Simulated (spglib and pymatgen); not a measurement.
Li2ZnCu3 in R-3m

Space group R-3m, hexagonal axes (No. 166); a = 4.863 Å, b = 4.863 Å, c = 12.095 Å, α = 90.00°, β = 90.00°, γ = 120.00°

```json
[
 {"atom": "Li", "site": "6c", "symmetry": "3m", "x": "0.0000", "y": "0.0000", "z": "0.1226"},
 {"atom": "Zn", "site": "3b", "symmetry": "-3m", "x": "0.0000", "y": "0.0000", "z": "0.5000"},
 {"atom": "Cu", "site": "9e", "symmetry": ".2/m", "x": "0.0000", "y": "0.5000", "z": "0.0000"}
]
```

### Question
Generate every atomic position in the conventional cell.

### Answer
18 atoms, in fractional coordinates:

```csv
atom,x,y,z
Li,0.0000,0.0000,0.1226
Li,0.0000,0.0000,0.8774
Li,0.3333,0.6667,0.5441
Li,0.3333,0.6667,0.7893
Li,0.6667,0.3333,0.2107
Li,0.6667,0.3333,0.4559
Zn,0.0000,0.0000,0.5000
Zn,0.3333,0.6667,0.1667
Zn,0.6667,0.3333,0.8333
Cu,0.0000,0.5000,0.0000
Cu,0.1667,0.3333,0.3333
Cu,0.1667,0.8333,0.3333
Cu,0.3333,0.1667,0.6667
Cu,0.5000,0.0000,0.0000
Cu,0.5000,0.5000,0.0000
Cu,0.6667,0.8333,0.3333
Cu,0.8333,0.1667,0.6667
Cu,0.8333,0.6667,0.6667
```

Structure: Materials Project mp-1222617, relaxed with DFT. Worked out with spglib and pymatgen to 0.01 Å.
